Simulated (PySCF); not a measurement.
Stepwise substitution at one centre (Si F-Cl). Isolated molecules, 0 K electronic values unless said otherwise. Strings in code marks are SMILES.

Calculation: ωB97X-D3(BJ)/def2-TZVP // PBE0-D3(BJ)/def2-TZVP in PySCF. Delta-SCF ions had no search for a lower state. 

```
species                                    S1 oscillator strength  vertical ionisation energy (Delta-SCF) (eV)
-----------------------------------------  ----------------------  -------------------------------------------
0 of 4 F replaced by Cl (`F[Si](F)(F)F`)                        …                                        15.91
1 of 4 F replaced by Cl (`F[Si](F)(F)Cl`)                   0.029                                        13.41
3 of 4 F replaced by Cl                                     0.000                                        12.29
4 of 4 F replaced by Cl                                         …                                        12.14
```

Problem. What belongs in the gaps?

Solution. 
- 0 of 4 F replaced by Cl (`F[Si](F)(F)F`), S1 oscillator strength: 0.000
- 4 of 4 F replaced by Cl, S1 oscillator strength: 0.000
